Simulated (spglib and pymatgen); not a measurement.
Tb₂NiAs₂: a form to analyse

A powder of Tb₂NiAs₂ is hexagonal.

Simulated powder pattern, Fe Kα, λ = 1.93735 Å (kinematic, ideal powder, no thermal factors, no anomalous dispersion; the 18 strongest lines at most, above 1 %, up to 2θ = 90°):

```
2θ (°)  I/Imax (%)
------  ----------
15.54          2.8
31.37          2.9
31.75          3.0
32.74           28
39.82          100
45.24           58
47.85          2.9
51.55           27
56.57           66
58.58          3.7
65.47           13
66.13          2.7
66.26          9.5
66.91          4.0
71.40           19
75.22           14
77.17          4.4
80.05          7.9
```

Q: Assign Miller indices and find the cell.

A: Centring P, a = b = 4.0886 Å, c = 14.3307 Å, α = β = 90.00°, γ = 120.00°. Lines: 15.54° (0002), 31.37° (0004), 31.75° (1 0 -1 0), 32.74° (1 0 -1 1), 39.82° (1 0 -1 3), 45.24° (1 0 -1 4), 47.85° (0006), 51.55° (1 0 -1 5), 56.57° (1 1 -2 0), 58.58° (1 0 -1 6), 65.47° (0008), 66.13° (1 1 -2 4), 66.26° (1 0 -1 7), 66.91° (2 0 -2 1), 71.40° (2 0 -2 3), 75.22° (2 0 -2 4), 77.17° (1 1 -2 6), 80.05° (2 0 -2 5). The structure behind the pattern has space group P6₃/mmc (No. 194); the lines alone need not fix it.

The structure is the DFT-relaxed one (GGA, GGA+U or r2SCAN) of Materials Project entry mp-1079205. Analysis: spglib and pymatgen, 0.01 Å.
